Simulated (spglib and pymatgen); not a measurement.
Ba₄Tb₂Cd₃S₁₀ in Cmc2₁

```cif
data_Ba16Cd12S40Tb8
_chemical_formula_sum 'Ba16 Tb8 Cd12 S40'
_space_group_name_H-M_alt 'Cmc21'
_space_group_IT_number 36
_space_group_name_Hall 'C 2c -2'
_cell_length_a 4.19091
_cell_length_b 18.27011
_cell_length_c 26.94282
_cell_angle_alpha 90.000
_cell_angle_beta 90.000
_cell_angle_gamma 90.000
loop_
_atom_site_label
_atom_site_type_symbol
_atom_site_symmetry_multiplicity
_atom_site_Wyckoff_symbol
_atom_site_fract_x
_atom_site_fract_y
_atom_site_fract_z
_atom_site_occupancy
Ba1 Ba 4 a 0.00000 0.59480 0.16070 1
Ba2 Ba 4 a 0.00000 0.57560 0.34380 1
Ba3 Ba 4 a 0.00000 0.16260 0.88880 1
Ba4 Ba 4 a 0.00000 0.16190 0.60990 1
Tb1 Tb 4 a 0.00000 0.50280 0.00010 1
Tb2 Tb 4 a 0.00000 0.07880 0.74670 1
Cd1 Cd 4 a 0.00000 0.21730 0.26830 1
Cd2 Cd 4 a 0.00000 0.15900 0.03800 1
Cd3 Cd 4 a 0.00000 0.15370 0.45600 1
S1 S 4 a 0.00000 0.42370 0.17950 1
S2 S 4 a 0.00000 0.41060 0.31570 1
S3 S 4 a 0.00000 0.34980 0.01080 1
S4 S 4 a 0.00000 0.34700 0.48120 1
S5 S 4 a 0.00000 0.23000 0.73400 1
S6 S 4 a 0.00000 0.21110 0.12200 1
S7 S 4 a 0.00000 0.20740 0.36890 1
S8 S 4 a 0.00000 0.07330 0.25280 1
S9 S 4 a 0.00000 0.01580 0.06670 1
S10 S 4 a 0.00000 0.01130 0.42940 1
```

### Question
How many optical modes are there at Γ, of which symmetry, and which show in IR and Raman spectra?

### Answer
Point group mm2, 38 atoms in the primitive cell, 114 modes. Γ = 38A1 + 19A2 + 19B1 + 38B2. Acoustic: A1 + B1 + B2. IR active: 37A1 + 18B1 + 37B2. Raman active: 37A1 + 19A2 + 18B1 + 37B2. Silent: none. (Labels as in phonopy's character tables, standard setting.)

The structure is the DFT-relaxed one (GGA, GGA+U or r2SCAN) of Materials Project entry mp-17513. By spglib and pymatgen, symprec 0.01 Å.
